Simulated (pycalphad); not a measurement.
Effect of Sn content in Zn-Sn

All values are pycalphad results on the COST 507 light-alloy database (1999) (1 atm), not direct measurements. The database dates from 1999; later assessments differ in places, in temperatures and in the compounds included. Phase fractions are per mole of atoms.

```
alloy              liquidus (K)  first solid  solidus (K)           phases at 460 K
-----------------  ------------  -----------  -----------  ------------------------
Zn-29.28Sn (wt.%)           647       HCP_ZN          472  HCP_ZN 0.81, BCT_A5 0.19
Zn-69.57Sn (wt.%)           594       HCP_ZN          472  BCT_A5 0.56, HCP_ZN 0.44
Zn-84Sn (wt.%)              532       HCP_ZN          472  BCT_A5 0.75, HCP_ZN 0.25
```

HCP_ZN is hcp (Zn); BCT_A5 is bct (Sn).
